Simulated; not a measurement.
# Input and output of a self-consistent single point for a (100) slab of La (cut from a parent of space group no. 194; 12 atoms in the cell) (unnamed code)

Computed with LDA (PW92), PAW files made with PBE (plane waves; the unnamed code).

Input:

Input for the unnamed code:
```yaml
# La
crystal:
  lattice:
    - [3.83427300, 0.00000000, 0.00000000]
    - [0.00000000, 12.16167300, 0.00000000]
    - [0.00000000, 0.00000000, 24.76720000]
  atoms:
    - { symbol: La, position: [0.58333300, 0.00000000, 0.41150400] }
    - { symbol: La, position: [0.58333300, 0.50000000, 0.41150400] }
    - { symbol: La, position: [0.58333300, 0.25000000, 0.32300800] }
    - { symbol: La, position: [0.08333300, 0.75000000, 0.36725600] }
    - { symbol: La, position: [0.08333300, 0.00000000, 0.54424800] }
    - { symbol: La, position: [0.08333300, 0.50000000, 0.54424800] }
    - { symbol: La, position: [0.08333300, 0.25000000, 0.45575200] }
    - { symbol: La, position: [0.58333300, 0.75000000, 0.50000000] }
    - { symbol: La, position: [0.58333300, 0.00000000, 0.67699200] }
    - { symbol: La, position: [0.58333300, 0.50000000, 0.67699200] }
    - { symbol: La, position: [0.58333300, 0.25000000, 0.58849600] }
    - { symbol: La, position: [0.08333300, 0.75000000, 0.63274400] }
kpoints:
  mp_grid: { grid: [7, 3, 1] }
hamiltonian:
  xc: lda
  pseudopotentials: { paw: { folder: ./paw }, kind: paw }
scf:
  occupations: { method: gaussian, width: 0.136 eV }
output:
  forces: true
  eigenvalues: true
  stress: true
```

Output (repeated stretches shortened):

```
WARN basis.ecutwfc = 420 eV, the default
WARN dft: RAYON_NUM_THREADS=1 ignored (pool sized by the plan → 1); use --threads N
Pseudopotentials: kind: paw
Pseudopotential: La, paw, valence charge 11
Crystal: 12 atoms, lattice volume = 1154.924 Å³
Basis set: ecut = 420 eV, 22635 PW (Γ)
Bands: 80, of which v1, the nominal top of the filled ones, is band 66 counted from 1 (65 counted from 0)
Symmetry: 4 space group operations
Space group: Pmm2 (ITA 25), of the structure as read, at distance tolerance 1.0e-4 Å
k-points: 8 of 21
PAW frozen core: La, regenerated for the run's functional, and the local potential with it
Initial density: superposition of atomic densities (neutral atoms: chi_scale 0, normalization atom)
Initial wavefunctions: pseudopotential atomic-orbital guess
Eigensolver: davidson
Functional: x = slater, c = lda
SCF iter   1: F=—  HF=-72918.779257 eV  |F-HF|=—  |Δ(HF+E_count)|=         —  Δρ=2.00e-2  dr2=1.18e2  ethr=3.10e-3  ⟨swp⟩=9.9  Hψ=3814  notcnv=0
all-band conjugate gradients solve this SCF's bands
preconditioner: auto → LDOS
SCF iter   2: F=—  HF=-72915.973123 eV  |F-HF|=—  |Δ(HF+E_count)|=    2.81e0  Δρ=6.66e-2  dr2=4.09e2  ethr=3.10e-3  ⟨swp⟩=22.5  Hψ=7327  notcnv=0  defer=17  recentre
SCF iter   3: F=—  HF=-72911.573915 eV  |F-HF|=—  |Δ(HF+E_count)|=    4.40e0  Δρ=1.07e-2  dr2=3.56e1  ethr=3.10e-3  ⟨swp⟩=22.1  Hψ=5685  notcnv=0  defer=16
SCF iter   4: F=—  HF=-72908.926987 eV  |F-HF|=—  |Δ(HF+E_count)|=    2.65e0  Δρ=7.54e-3  dr2=2.35e0  ethr=3.10e-3  ⟨swp⟩=12.0  Hψ=2663  notcnv=0  defer=29
SCF iter   5: F=—  HF=-72908.746073 eV  |F-HF|=—  |Δ(HF+E_count)|=   1.81e-1  Δρ=4.95e-3  dr2=1.29e0  ethr=1.78e-3  ⟨swp⟩=5.1  Hψ=959  notcnv=0  defer=12
SCF iter   6: F=—  HF=-72908.591075 eV  |F-HF|=—  |Δ(HF+E_count)|=   1.55e-1  Δρ=2.07e-3  dr2=3.02e-1  ethr=9.80e-4  ⟨swp⟩=6.2  Hψ=1377  notcnv=0  defer=8
SCF iter   7: F=—  HF=-72908.567907 eV  |F-HF|=—  |Δ(HF+E_count)|=   2.32e-2  Δρ=5.36e-4  dr2=1.79e-2  ethr=2.29e-4  ⟨swp⟩=7.4  Hψ=1701  notcnv=0  defer=22
SCF iter   8: F=—  HF=-72908.583980 eV  |F-HF|=—  |Δ(HF+E_count)|=   1.61e-2  Δρ=2.20e-3  dr2=2.39e-1  ethr=1.36e-5  ⟨swp⟩=10.4  Hψ=2791  notcnv=0  defer=25
SCF iter   9: F=—  HF=-72908.567844 eV  |F-HF|=—  |Δ(HF+E_count)|=   1.61e-2  Δρ=5.14e-4  dr2=1.45e-2  ethr=1.36e-5  ⟨swp⟩=8.4  Hψ=1893  notcnv=0  defer=19
SCF iter  10: F=—  HF=-72908.566441 eV  |F-HF|=—  |Δ(HF+E_count)|=   1.40e-3  Δρ=1.02e-4  dr2=4.31e-4  ethr=1.10e-5  ⟨swp⟩=6.0  Hψ=1542  notcnv=0  defer=15
SCF iter  11: F=—  HF=-72908.566442 eV  |F-HF|=—  |Δ(HF+E_count)|=   5.90e-7  Δρ=4.60e-5  dr2=1.85e-4  ethr=3.26e-7  ⟨swp⟩=4.2  Hψ=1223  notcnv=0  defer=1
SCF iter  12: F=—  HF=-72908.566433 eV  |F-HF|=—  |Δ(HF+E_count)|=   8.96e-6  Δρ=1.49e-5  dr2=2.06e-5  ethr=1.40e-7  ⟨swp⟩=1.9  Hψ=661  notcnv=0
SCF iter  13: F=—  HF=-72908.566334 eV  |F-HF|=—  |Δ(HF+E_count)|=   9.92e-5  Δρ=6.69e-6  dr2=4.18e-6  ethr=1.56e-8  ⟨swp⟩=3.1  Hψ=1183  notcnv=0
SCF iter  14: F=—  HF=-72908.566334 eV  |F-HF|=—  |Δ(HF+E_count)|=   1.92e-7  Δρ=2.49e-6  dr2=1.18e-6  ethr=3.17e-9  ⟨swp⟩=2.1  Hψ=867  notcnv=0
SCF iter  15: F=—  HF=-72908.566334 eV  |F-HF|=—  |Δ(HF+E_count)|=   3.44e-8  Δρ=1.53e-6  dr2=1.80e-7  ethr=8.95e-10  ⟨swp⟩=2.8  Hψ=1137  notcnv=0
SCF iter  16: F=-72908.566333 eV  HF=-72908.566334 eV  |F-HF|=6.81e-8  |Δ(HF+E_count)|=   3.32e-9  Δρ=8.48e-7  dr2=7.09e-8  ethr=7.58e-11  ⟨swp⟩=31.6  Hψ=5514  notcnv=0
SCF 1 converged in 16 iterations: F = -72908.566333 eV  dr2 = 7.09e-8
SCF converged after 16 iterations
Free energy (F): -72908.566333 eV
Harris-Foulkes:  -72908.566334 eV  (|F-HF|=6.81e-8)
Internal energy: -72908.316779 eV  (E = F + TS)
E sigma→0 (E₀):  -72908.441556 eV
Entropy (-TS):   -0.249554 eV (-20.796 meV/atom)
Fermi energy:    2.364546 eV
--- Per-component energies (eV) ---
  E_band       = -1709.678527
  E_kinetic    = 2210.138544
  E_local      = -54441.111052  (includes V_loc(G=0)·N_el)
  E_nonlocal   = 1091.999681
  E_hartree    = 26028.762520
  E_xc         = -1683.653071
  E_vxc        = -1713.755763  (∫ρ·V_xc dr)
  E_paw        = -62924.297682  (= ΣΔE_a)
  E_vpaw       = -914.431507  (= ΣTr[D̂ρ^β])
  E_aug_tail   = -0.000009  (compensation charges beyond the density's cutoff)
  E_ewald      = 16805.982376
  E_core_change = 3.861914  (= ΣΔE_core)
  E_smearing   = -0.249554  (= −TS)
  E_closure    = 0.000000  (closes the sum)
  Σ components = -72908.566333   (vs F -72908.566333, Δ=0.00e0)
--- Forces (eV/Å), atoms counted from 1 ---
  atom   1  La     0.00000000     0.05418091     0.32674847
  atom   2  La     0.00000000    -0.05418091     0.32674847
  atom   3  La     0.00000000     0.00000000     0.73355646
  atom   4  La     0.00000000     0.00000000     0.45076091
  atom   5  La     0.00000000     0.00165327     0.09935155
  atom   6  La     0.00000000    -0.00165327     0.09935155
  atom   7  La     0.00000000    -0.00000000    -0.23089792
  atom   8  La     0.00000000    -0.00000000    -0.07433647
  atom   9  La     0.00000000    -0.10493055    -0.74086890
  atom  10  La     0.00000000     0.10493055    -0.74086890
  atom  11  La     0.00000000    -0.00000000    -0.06920855
  atom  12  La     0.00000000    -0.00000000    -0.18031732
  max |Σ_I F_I| component: 1.93e-5 eV/Å
--- Stress (GPa, compression-positive) ---
       -2.456457       0.000000      -0.000000
        0.000000      -2.062483      -0.000000
       -0.000000      -0.000000      -1.789107
  P = ⅓ Tr σ = -2.1027 GPa (-21.027 kbar)
  The stress holds the Pulay correction. Without it, at fixed plane waves, as pw.x and ABINIT print it: P = -2.1045 GPa
--- Band table (eV; the first three rows and the last of 8) ---
  k-point 0: bands = ["-31.3168", "-31.1381", "-31.1343", "-31.0189", "-30.6247", "-30.5926", "-30.5905", "-30.5328", "-30.3912", "-30.3303", "-30.3269", "-30.2914", "-15.0396", "-15.0137", "-14.9499", "-14.9025", "-14.8559", "-14.8386", "-14.8137", [...]
  k-point 1: bands = ["-31.3168", "-31.1374", "-31.1350", "-31.0189", "-30.6244", "-30.5939", "-30.5896", "-30.5328", "-30.3924", "-30.3356", "-30.3139", "-30.2978", "-15.0420", "-15.0066", "-14.9465", "-14.9014", "-14.8395", "-14.8216", "-14.8064", [...]
  k-point 2: bands = ["-31.3080", "-31.1286", "-31.1253", "-31.0090", "-30.6132", "-30.5833", "-30.5809", "-30.5232", "-30.3807", "-30.3243", "-30.3182", "-30.2852", "-15.0210", "-14.9949", "-14.9179", "-14.8776", "-14.8359", "-14.8019", "-14.8003", [...]
  k-point 7: bands = ["-31.2721", "-31.0895", "-31.0887", "-30.9683", "-30.5671", "-30.5435", "-30.5411", "-30.4843", "-30.3335", "-30.3065", "-30.2800", "-30.2616", "-15.0769", "-15.0033", "-14.9766", "-14.9510", "-14.9441", "-14.8987", "-14.8439", [...]
```

The run converged in 16 iterations.

The starting cell comes from a database of computed structures (which also holds hypothetical and non-ambient phases and stackings), without a prior relaxation at this level. The slab is cut from that crystal, and its faces are unrelaxed. Its lattice was rescaled in the plane by a random factor within 2.5 % of one. The two faces of this cut differ, and no dipole correction was used.

Cost on one core of a shared machine: roughly 2 min.
